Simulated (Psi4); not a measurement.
Interaction energy of CO2 ··· CH4O (SMILES O=C=O and CO). Monomers: optimised at B3LYP-D3(BJ) (def2-TZVP), held rigid. Orientation: a higher rigid-body minimum at GFN2-xTB. R is the distance of the centres of mass, along which the second monomer moves.

Geometry at R = 3.18 Å (first 3 atoms: monomer A):
```
9

O      1.1597    -0.0009     0.0000
C      0.0000     0.0000     0.0000
O     -1.1597     0.0009     0.0000
C      1.1569     0.0860    -3.2902
O      0.7876     1.2790    -2.6127
H      1.6744     0.2897    -4.2341
H      0.2341    -0.4476    -3.5133
H      1.7890    -0.5617    -2.6726
H      1.5854     1.7734    -2.4012
```

- PBE/def2-TZVP, counterpoise-corrected (Psi4)
- PBE-D3(BJ)/def2-TZVP, counterpoise-corrected (Psi4)
- SAPT0/jun-cc-pVDZ, frozen core (Psi4)

Interaction energies in kJ/mol; the last columns give the difference from SAPT0:

```tsv
R / Å	PBE/def2-TZVP	PBE-D3(BJ)/def2-TZVP	SAPT0/jun-cc-pVDZ	PBE/def2-TZVP − SAPT0/jun-cc-pVDZ	PBE-D3(BJ)/def2-TZVP − SAPT0/jun-cc-pVDZ
2.62	23.78	17.55	15.38	8.40	2.17
2.81	7.26	1.66	0.45	6.81	1.21
2.95	0.86	-4.25	-4.80	5.66	0.55
3.18	-3.92	-8.21	-7.98	4.07	-0.23
3.40	-5.10	-8.64	-8.08	2.97	-0.57
3.55	-5.06	-8.12	-7.50	2.44	-0.62
3.87	-4.15	-6.34	-5.84	1.69	-0.50
4.15	-3.21	-4.81	-4.51	1.30	-0.30
4.71	-1.78	-2.62	-2.65	0.87	0.03
5.37	-0.89	-1.29	-1.48	0.59	0.19
6.40	-0.38	-0.53	-0.68	0.30	0.15
7.68	-0.18	-0.22	-0.30	0.13	0.08
```

PBE/def2-TZVP is furthest from SAPT0/jun-cc-pVDZ at 2.62 (8.40 kJ/mol, above); its mean absolute difference over the points is 2.94 kJ/mol.

PBE-D3(BJ)/def2-TZVP is furthest from SAPT0/jun-cc-pVDZ at 2.62 (2.17 kJ/mol, above); its mean absolute difference over the points is 0.55 kJ/mol.
